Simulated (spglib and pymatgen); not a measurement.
# Co(PtO₂)₃ structure problem

This cell was written in a non-standard basis with a shifted origin.

```
CELL_PARAMETERS angstrom
      2.03973     2.35126    -0.72027
     -9.67238     3.85687    -0.62866
     -5.71149     1.67018     3.44986
ATOMIC_POSITIONS crystal
  Co 0.68547 0.45503 0.68247
  O  0.03918 0.30874 0.68247
  O  0.33176 0.60132 0.68247
  O  0.27311 0.61335 0.11179
  O  0.09783 0.29671 0.25315
  O  0.84379 0.04267 0.25315
  O  0.52715 0.86739 0.11179
  Pt 0.18547 0.95503 0.68247
  Pt 0.68547 0.45503 0.18247
  Pt 0.18547 0.95503 0.18247
```

What is the symmetry of this crystal? Give space group, standard cell and sites.

Orthorhombic, point group mmm, Pearson symbol oS20; the primitive cell holds 10 atoms. Sites, in one of the equivalent choices of origin:

Space group Cmmm (No. 65); a = 7.057 Å, b = 9.931 Å, c = 3.195 Å, α = 90.00°, β = 90.00°, γ = 90.00°

```
atom  site  symmetry       x       y       z
----  ----  --------  ------  ------  ------
Co      2c       mmm  0.0000  0.5000  0.5000
Pt      2d       mmm  0.5000  0.5000  0.5000
Pt      4e     ..2/m  0.2500  0.2500  0.0000
O       4i       m2m  0.0000  0.3537  0.0000
O       8q       ..m  0.2147  0.1270  0.5000
```

Coordinates from mp-19238 of the Materials Project (computed, not measured). (spglib and pymatgen; tolerance 0.01 Å.)
